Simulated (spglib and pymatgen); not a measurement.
Space group Immm (No. 71); a = 4.013 Å, b = 7.954 Å, c = 10.302 Å, α = 90.00°, β = 90.00°, γ = 90.00°

```csv
atom,site,symmetry,x,y,z
K,4j,mm2,0.0000,0.5000,0.2009
Te,4h,m2m,0.5000,0.2208,0.0000
Pd,2a,mmm,0.0000,0.0000,0.0000
```

### Question
Compute the powder pattern for Fe Kα radiation (λ = 1.93735 Å).

### Answer
Simulated powder pattern, Fe Kα, λ = 1.93735 Å (kinematic, ideal powder, no thermal factors, no anomalous dispersion; the 30 strongest lines at most, above 1 %, up to 2θ = 90°):

```csv
2θ (°),I/Imax (%),hkl
17.70,52,(011)
21.68,80,(002)
30.03,11,(101)
35.79,28,(013)
35.84,20,(022)
38.46,17,(112)
41.66,100,(121)
43.59,13,(103)
44.19,23,(004)
51.94,5.1,(130)
52.72,29,(123)
56.92,28,(132)
57.73,14,(200)
58.30,9.8,(040)
60.88,4.3,(211)
62.41,10,(202)
62.95,6.0,(042)
68.69,6.3,(006)
69.81,7.8,(213)
69.85,5.8,(222)
70.51,7.5,(134)
71.17,28,(125)
75.46,10.0,(204)
75.54,2.5,(143)
75.97,6.8,(044)
76.06,5.4,(051)
84.04,2.4,(017)
84.30,7.0,(053)
86.60,6.7,(240)
89.03,2.0,(107)
```

The structure is the DFT-relaxed one (GGA, GGA+U or r2SCAN) of Materials Project entry mp-1206350. Analysis: spglib and pymatgen, 0.01 Å.
